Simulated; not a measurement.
Input for the program: R-r2SCAN/def2-TZVPP on CH6O2Si (SMILES CO[SiH2]O), a point of a torsion scan.

Input for the program:
```yaml
crystal:
  periodic: [false, false, false]
  atoms:
    - {symbol: C, position_ang: [1.60928139, -0.12823082, -0.01904347]}
    - {symbol: O, position_ang: [0.52540086, 0.70120127, 0.27821155]}
    - {symbol: Si, position_ang: [-1.04786123, 0.37804427, 0.40454112]}
    - {symbol: O, position_ang: [-1.44122527, -0.68475779, -0.76927304]}
    - {symbol: H, position_ang: [2.09738332, 0.24191451, -0.92358387]}
    - {symbol: H, position_ang: [2.31940212, -0.09972885, 0.81109076]}
    - {symbol: H, position_ang: [1.29717379, -1.15924963, -0.18936311]}
    - {symbol: H, position_ang: [-1.38522680, -0.23394218, 1.69293724]}
    - {symbol: H, position_ang: [-1.63121157, 1.69210307, 0.19651086]}
    - {symbol: H, position_ang: [-2.33497023, -0.99264318, -0.87906730]}
basis:
  gaussian:
    orbitals: def2-TZVPP
hamiltonian:
  xc: {name: r2SCAN}
scf: {lower_state_search: off}
```

The head of its log:

```
WARN dft: RAYON_NUM_THREADS=1 ignored (pool sized by the plan → 1); use --threads N
Functional definition: r2SCAN
these checks for a lower state are left out or cut short: stability, starts, cluster_reference, orbital_swaps, neighbouring_geometries, increment
integrals: 0.13 GiB planned
1124 factors; their error is unknown
mean field: 0.94 GiB planned
mean field evaluation 1: about -13097.3000 eV, gradient 7.8e1 eV
mean field evaluation 2: about -13071.5813 eV, gradient 1.4e2 eV
```

Give the final energy of this run.

-481.6971 hartree.
